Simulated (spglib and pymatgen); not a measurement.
Space group P4/mbm (No. 127); a = 7.1573 Å, b = 7.1573 Å, c = 4.2047 Å, α = 90.00°, β = 90.00°, γ = 90.00°

```
atom  site  symmetry       x       y       z
----  ----  --------  ------  ------  ------
Dy      4h      m.2m  0.3217  0.1783  0.5000
Mg      2a     4/m..  0.0000  0.0000  0.0000
Si      4g      m.2m  0.1175  0.3825  0.0000
```

Q: List the strongest reflections for Cu Kα radiation (λ = 1.54184 Å).

A: Simulated powder pattern, Cu Kα, λ = 1.54184 Å (kinematic, ideal powder, no thermal factors, no anomalous dispersion; the 30 strongest lines at most, above 1 %, up to 2θ = 90°):

```
2θ (°)  I/Imax (%)    hkl
------  ----------  -----
17.52          9.0  (110)
21.13           34  (001)
24.88           24  (200)
27.87           46  (210)
32.86           46  (201)
35.24          100  (211)
35.47          7.9  (220)
39.83           18  (310)
41.66          4.4  (221)
43.02           17  (002)
45.51          5.3  (311)
50.34          7.5  (202)
52.04           17  (212)
52.73           19  (410)
54.38          9.4  (330)
56.95          4.0  (222)
57.43           27  (411)
59.00           16  (331)
60.06           11  (312)
70.33           16  (412)
70.76          5.3  (511)
71.74          8.2  (332)
72.42          4.6  (203)
73.81           12  (213)
74.94          5.6  (521)
77.81          4.1  (530)
81.73          7.9  (531)
84.41          4.8  (601)
89.73          4.3  (621)
89.97          8.0  (413)
```

The structure is the DFT-relaxed one (GGA, GGA+U or r2SCAN) of Materials Project entry mp-570561. Analysis: spglib and pymatgen, 0.01 Å.
